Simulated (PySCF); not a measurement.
Gas-phase reaction: SF₄ + SO₂ = 2 SOF₂

Energies from PySCF, thermal terms from the rigid-rotor harmonic-oscillator model, ideal gas at 1 bar. Table values come from the NASA 1993 polynomials. After a fit of one offset per element over all species, the range-separated, M06-2X, PBE0/def2-QZVP and CCSD(T)/def2-TZVPP enthalpies, where run, lie to one side of the table for SOF₂ (-46 kJ/mol): a fault of the table's entry, another state or a shared error of the levels is possible; this was not checked at source. † marks an energy on the PBE0/def2-TZVP geometry and frequencies. All species are closed-shell singlets. For this reaction the table lies outside the span of B3LYP, CCSD(T), M06-2X, MP2, PBE0, r2SCAN, ωB97M-V, ωB97X-V in their largest bases here; which side is off was not settled. The table's entry may be an old estimate for SF₄, SOF₂ (not checked at source).

r2SCAN/def2-TZVP† gives ΔH°(298 K) = -114.3 kJ.

Q: What does BLYP/def2-TZVP† give, and where does the table lie?

A: BLYP/def2-TZVP†: -108.4 kJ. Table: -27.8 kJ.
